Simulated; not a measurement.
Reaction: C2H4OS (2-sulfanylacetaldehyde, SMILES O=CCS) → C2H3O (SMILES [CH2]C=O, doublet) + HS (SMILES [SH], doublet) (the C-S bond breaks)
Each species at its own B3LYP-D3(BJ)/def2-TZVP minimum, one conformer.

Total energies in hartree. Radicals and triplets start from unrestricted determinants; spin-orbit coupling is neglected. Correlated methods leave the cores frozen. No relativity. The UHF reference of C2H3O ([CH2]C=O, doublet) is spin-contaminated (<S^2> up to 0.18 over the pure value in the sets run).

```csv
species,HF/cc-pV(T+d)Z,CCSD(T)/cc-pV(T+d)Z,HF/cc-pV(Q+d)Z,CCSD(T)/cc-pV(Q+d)Z,CCSD(T)/cc-pV(D+d)Z,CCSDT(Q)/cc-pV(D+d)Z
"1: C2H4OS (2-sulfanylacetaldehyde, SMILES C(=O)CS)",-550.51841,-551.32140,-550.53332,-551.38650,-551.10465,-551.10735
"2: C2H3O (SMILES [CH2]C=O, doublet)",-152.35765,-152.92440,-152.36872,-152.97016,-152.77223,-152.77487
"3: HS (SMILES [SH], doublet)",-398.10608,-398.28901,-398.10985,-398.30558,-398.22993,-398.23055
```

Work out the bond dissociation energy (electronic) in kcal/mol: take Hartree-Fock from cc-pV(Q+d)Z, extrapolate the CCSD(T) correlation energy as X^-3 (X = 3, 4), and add CCSDT(Q) - CCSD(T) in cc-pV(D+d)Z. 1 hartree = 627.51 kcal/mol.


Species 1: correlation (64·(-0.85318) - 27·(-0.80299))/37 = -0.88981; step -0.00270; E1 = -550.53332 + (-0.88981) + (-0.00270) = -551.42583
Species 2: correlation (64·(-0.60144) - 27·(-0.56675))/37 = -0.62675; step -0.00264; E2 = -152.36872 + (-0.62675) + (-0.00264) = -152.99811
Species 3: correlation (64·(-0.19573) - 27·(-0.18293))/37 = -0.20507; step -0.00062; E3 = -398.10985 + (-0.20507) + (-0.00062) = -398.31554
-1·E1 +1·E2 +1·E3 = 0.11218 hartree = 70.4 kcal/mol.
